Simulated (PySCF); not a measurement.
Gas-phase reaction: 2 TiCl₃OH + H₂O → TiCl₂(OH)₂ + TiCl₄.H₂O

Computed with PySCF and rigid-rotor harmonic-oscillator thermochemistry at 1 bar. † marks an energy on the PBE0/def2-TZVP geometry and frequencies. MP2 freezes the core. All species are closed-shell singlets. Adducts (TiCl₄.H₂O) have no counterpoise correction, and HF, PBE, BLYP, B3LYP and PBE0 lack dispersion. TiCl₃OH, TiCl₂(OH)₂, TiCl₄.H₂O: computed as isolated molecules; such fragments, hydroxides, amides, oligomers or adducts are transient or little studied in the gas. MP2 isn't extrapolated to the basis-set limit.

```csv
level,"ΔH°(298 K), kJ"
HF/def2-TZVP†,[?]
M06-2X/def2-TZVP†,-39
MP2/def2-TZVPP†,[?]
PBE0/def2-QZVP†,[?]
PBE0/def2-SVP†,-46
r2SCAN/def2-TZVP†,-31
```

Question: What belongs in the gaps?

Answer: 
- HF/def2-TZVP†, ΔH°(298 K), kJ: -5
- MP2/def2-TZVPP†, ΔH°(298 K), kJ: -27
- PBE0/def2-QZVP†, ΔH°(298 K), kJ: -18
